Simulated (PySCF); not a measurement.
Gas-phase reaction: 2 SnO → Sn₂O₂

Computed with PySCF (xtb for GFN2) and rigid-rotor harmonic-oscillator thermochemistry at 1 bar. † marks an energy on the PBE0/def2-TZVP geometry and frequencies; other levels use their own. CCSD(T) freezes the core. All species are closed-shell singlets. Sn: scalar-relativistic def2 core potential, no spin-orbit coupling. Sn₂O₂: computed as isolated molecules; such fragments, hydroxides, amides, oligomers or adducts are transient or little studied in the gas. CCSD(T) isn't extrapolated to the basis-set limit; its ΔH°(298 K) is -270.2 kJ in def2-SVP and -289.0 kJ in def2-TZVPP. The harmonic model lacks anharmonicity and excited electronic states, which grow with temperature; levels with a mode under 35 cm⁻¹ are left out. Warning, large T1 diagnostic: SnO (CCSD(T)/def2-SVP†).

ΔH° and ΔS° at 298 K: CCSD(T)/def2-SVP† -270 kJ, -150 J/K; GFN2-xTB -172 kJ, -138 J/K; HF/def2-TZVP† -374 kJ, -150 J/K.

Q: With the heat capacities included, give log10 K (1 bar) at 600, 1200, 1400, 1800, 2500 K from CCSD(T)/def2-SVP†, GFN2-xTB, HF/def2-TZVP†.

A: 
```csv
T (K),CCSD(T)/def2-SVP†,GFN2-xTB,HF/def2-TZVP†
600,15.8,7.9,24.8
1200,4.2,0.6,8.7
1400,2.5,-0.4,6.4
1800,0.4,-1.8,3.4
2500,-1.7,-3.0,0.5
```
